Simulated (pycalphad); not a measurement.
Computed with pycalphad from the COST 507 light-alloy database (1999), at 1 atm. No gas phase is included, though pure Al would boil below 3050 K. The data set is of 1999 and partly superseded. Kinetics are ignored, which matters at the lower temperatures.

Molar enthalpy of Al-97.15Ta (wt.%) in equilibrium (SER reference):

| T (K) | H (kJ/mol) | phases |
|---|---|---|
| 3050 | 102.81 | liquid |
| 3000 | 100.81 | liquid |
| 2900 | 91.26 | liquid + bcc |
| 2750 | 78.85 | liquid + bcc |
| 2600 | 69.63 | bcc + liquid |
| 2450 | 61.48 | bcc + liquid |
| 2300 | 53.34 | bcc + liquid |
| 2250 | 45.50 | bcc + SIGMA |
| 2200 | 43.65 | bcc + SIGMA |
| 2150 | 41.86 | bcc + SIGMA |
| 2000 | 36.66 | bcc + SIGMA |
| 1850 | 31.69 | bcc + SIGMA |
| 1700 | 26.87 | SIGMA + bcc |
| 1550 | 22.17 | SIGMA + bcc |
| 1400 | 17.56 | SIGMA + bcc |
| 1250 | 13.03 | SIGMA + bcc |
| 1100 | 8.57 | SIGMA + bcc |
| 950 | 4.17 | SIGMA + bcc |
| 800 | -0.14 | SIGMA + bcc |
| 650 | -4.29 | SIGMA + bcc |
| 500 | -8.31 | SIGMA + bcc |

Cooling from 3000 K to 2250 K, across the freezing range, releases 55.3 kJ/mol, or 355 J/g. The slope is 40 J/(mol K) in the liquid and 37 J/(mol K) just below the solidus, where it includes any heat of precipitation. Liquidus 2969 K, solidus 2270 K. Changes were sought between steps of 50 K, so a narrower field can be missed.

Database names, with the compositions (at.%) that they take in these runs: SIGMA: Ta 72 Al 27.
